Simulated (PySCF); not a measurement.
Gas-phase reaction: 2 Ga(CH3)2NH2 → 2 GaNH2 + C4H8 (isobutene) + 2 H2

Energies from PySCF, thermal terms from the rigid-rotor harmonic-oscillator model, ideal gas at 1 bar. † marks an energy on the PBE0/def2-TZVP geometry and frequencies; other levels use their own. CCSD(T) freezes the core. All species are closed-shell singlets. B3LYP is the form with VWN-RPA correlation. Ga: all electrons, no relativistic terms. Ga(CH3)2NH2, GaNH2: computed as isolated molecules; such fragments, hydroxides, amides, oligomers or adducts are transient or little studied in the gas. CCSD(T) isn't extrapolated to the basis-set limit.

```
level               ΔH°(298 K), kJ
------------------  --------------
B3LYP/def2-TZVP†               229
BLYP/def2-TZVP†                  …
CCSD(T)/def2-SVP†              275
HF/def2-TZVP†                    …
PBE/def2-SVP                     …
r2SCAN/def2-TZVP†                …
LDA/def2-TZVP†                 355
ωB97X-V/def2-TZVP†             317
```

What belongs in the gaps?


- BLYP/def2-TZVP†, ΔH°(298 K), kJ: 187
- HF/def2-TZVP†, ΔH°(298 K), kJ: 248
- PBE/def2-SVP, ΔH°(298 K), kJ: 270
- r2SCAN/def2-TZVP†, ΔH°(298 K), kJ: 310
